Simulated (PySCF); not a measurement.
Gas-phase reaction: 2 TaCl₃NH + 2 NO → 2 TaOCl₃ + 4 N + H₂

Energies from PySCF, thermal terms from the rigid-rotor harmonic-oscillator model, ideal gas at 1 bar. † marks an energy on the PBE0/def2-TZVP geometry and frequencies; other levels use their own. CCSD(T) freezes the core. Open shells (unrestricted): NO (multiplicity 2), N (multiplicity 4); the rest are closed-shell singlets. Spin-orbit splitting is ignored; it lowers the true energy and changes the entropy of NO. Ta: scalar-relativistic def2 core potential, no spin-orbit coupling. TaCl₃NH: computed as isolated molecules; such fragments, hydroxides, amides, oligomers or adducts are transient or little studied in the gas. CCSD(T) isn't extrapolated to the basis-set limit.

HF/def2-TZVP† gives ΔH°(298 K) = 276 kJ.

What do PBE/def2-SVP, CCSD(T)/def2-TZVPP†, PBE/def2-TZVP† give?

PBE/def2-SVP: 1362 kJ; CCSD(T)/def2-TZVPP†: 1055 kJ; PBE/def2-TZVP†: 1330 kJ. For scale, ΔH°(298 K) is 276 kJ at this level, 1190 kJ at ωB97M-V/def2-TZVP†, and runs from 276 to 2431 kJ over the 18 levels computed.
